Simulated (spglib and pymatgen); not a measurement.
## YbBPt₂ structure problem

```cif
data_B3Pt6Yb3
_chemical_formula_sum 'Yb3 B3 Pt6'
_space_group_name_H-M_alt 'P6222'
_space_group_IT_number 180
_space_group_name_Hall 'P 62 2 (0 0 4)'
_cell_length_a 5.47073
_cell_length_b 5.47073
_cell_length_c 7.55231
_cell_angle_alpha 90.000
_cell_angle_beta 90.000
_cell_angle_gamma 120.000
loop_
_atom_site_label
_atom_site_type_symbol
_atom_site_symmetry_multiplicity
_atom_site_Wyckoff_symbol
_atom_site_fract_x
_atom_site_fract_y
_atom_site_fract_z
_atom_site_occupancy
Yb1 Yb 3 d 0.50000 0.00000 0.50000 1
B1 B 3 c 0.50000 0.00000 0.00000 1
Pt1 Pt 6 j 0.29532 0.14766 0.16667 1
```

Problem. List the strongest reflections for Ag Kα radiation (λ = 0.560885 Å).

Solution. Simulated powder pattern, Ag Kα, λ = 0.560885 Å (kinematic, ideal powder, no thermal factors, no anomalous dispersion; the 30 strongest lines at most, above 1 %, up to 2θ = 30°):

| 2θ (°) | I/Imax (%) | hkl |
|---|---|---|
| 6.79 | 5.4 | (1 0 -1 0) |
| 11.77 | 13 | (1 1 -2 0) |
| 12.52 | 100 | (1 1 -2 1) |
| 12.79 | 37 | (0003) |
| 14.25 | 2.9 | (2 0 -2 1) |
| 14.49 | 2.1 | (1 0 -1 3) |
| 14.55 | 72 | (1 1 -2 2) |
| 16.07 | 2.1 | (2 0 -2 2) |
| 17.42 | 9.3 | (1 1 -2 3) |
| 18.02 | 3.0 | (2 1 -3 0) |
| 18.52 | 3.7 | (2 1 -3 1) |
| 19.96 | 2.8 | (2 1 -3 2) |
| 20.46 | 4.4 | (3 0 -3 0) |
| 20.80 | 27 | (1 1 -2 4) |
| 20.90 | 21 | (3 0 -3 1) |
| 22.16 | 3.1 | (2 1 -3 3) |
| 22.20 | 19 | (3 0 -3 2) |
| 23.66 | 17 | (2 2 -4 0) |
| 24.20 | 5.1 | (3 0 -3 3) |
| 24.49 | 16 | (1 1 -2 5) |
| 25.02 | 3.3 | (3 1 -4 1) |
| 25.75 | 5.7 | (0006) |
| 26.12 | 2.9 | (3 1 -4 2) |
| 26.77 | 11 | (3 0 -3 4) |
| 26.99 | 22 | (2 2 -4 3) |
| 27.73 | 2.2 | (4 0 -4 1) |
| 28.39 | 2.3 | (1 1 -2 6) |
| 28.74 | 2.0 | (4 0 -4 2) |
| 29.77 | 7.3 | (3 0 -3 5) |
| 29.90 | 2.6 | (3 2 -5 0) |

The structure is the DFT-relaxed one (GGA, GGA+U or r2SCAN) of Materials Project entry mp-1095422. (spglib and pymatgen; tolerance 0.01 Å.)
